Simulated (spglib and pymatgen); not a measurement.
**BaIn₂Ir structure problem**

Space group Cmcm (No. 63); a = 4.3934 Å, b = 11.9560 Å, c = 8.1530 Å, α = 90.00°, β = 90.00°, γ = 90.00°

```json
[
 {"atom": "Ba", "site": "4c", "symmetry": "m2m", "x": "0.0000", "y": "0.0519", "z": "0.2500"},
 {"atom": "In", "site": "8f", "symmetry": "m..", "x": "0.0000", "y": "0.3325", "z": "0.0556"},
 {"atom": "Ir", "site": "4c", "symmetry": "m2m", "x": "0.0000", "y": "0.2212", "z": "0.7500"}
]
```

Question: Which reflections appear in the electron diffraction pattern down [210]?

Answer: one of each Friedel pair, out to 0.83 1/Å (kinematic intensities, thin crystal, no double diffraction; above 0.5 % of the strongest):

```csv
hkl,g (1/Å),d (Å),I (%)
002,0.245,4.076,33
004,0.491,2.038,100
2 -4 0,0.565,1.770,0.9
2 -4 1,0.578,1.730,63
2 -4 -1,0.578,1.730,63
2 -4 2,0.616,1.624,34
2 -4 -2,0.616,1.624,34
2 -4 3,0.674,1.483,1.4
2 -4 -3,0.674,1.483,1.4
006,0.736,1.359,69
2 -4 4,0.748,1.336,6.9
2 -4 -4,0.748,1.336,6.9
2 -4 5,0.834,1.199,60
2 -4 -5,0.834,1.199,60
```

The structure is the DFT-relaxed one (GGA, GGA+U or r2SCAN) of Materials Project entry mp-22780. (spglib and pymatgen; tolerance 0.01 Å.)
